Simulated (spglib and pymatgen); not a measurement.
Space group Cmcm (No. 63); a = 10.0087 Å, b = 7.7581 Å, c = 5.0906 Å, α = β = γ = 90.00°

```json
[
 {"atom": "Eu", "site": "4c", "symmetry": "m2m", "x": "0.0000", "y": "0.6550", "z": "0.2500"},
 {"atom": "Ga", "site": "4c", "symmetry": "m2m", "x": "0.0000", "y": "0.0608", "z": "0.2500"},
 {"atom": "Ga", "site": "8g", "symmetry": "..m", "x": "0.1935", "y": "0.2785", "z": "0.2500"},
 {"atom": "Ni", "site": "8e", "symmetry": "2..", "x": "0.2037", "y": "0.0000", "z": "0.0000"}
]
```

Task: Which reflections appear in the electron diffraction pattern down [1 -1 0]?

Result: one of each Friedel pair, out to 0.63 1/Å (kinematic intensities, thin crystal, no double diffraction; above 0.5 % of the strongest):

```csv
hkl,g (1/Å),d (Å),I (%)
110,0.163,6.132,1.1
111,0.255,3.917,3.3
1 1 -1,0.255,3.917,3.3
221,0.381,2.626,70
2 2 -1,0.381,2.626,70
002,0.393,2.545,66
112,0.425,2.351,4.2
1 1 -2,0.425,2.351,4.2
222,0.511,1.958,47
2 2 -2,0.511,1.958,47
331,0.527,1.897,19
3 3 -1,0.527,1.897,19
113,0.611,1.635,0.9
1 1 -3,0.611,1.635,0.9
332,0.627,1.594,27
3 3 -2,0.627,1.594,27
```

Coordinates from mp-1102481 of the Materials Project (computed, not measured). By spglib and pymatgen, symprec 0.01 Å.
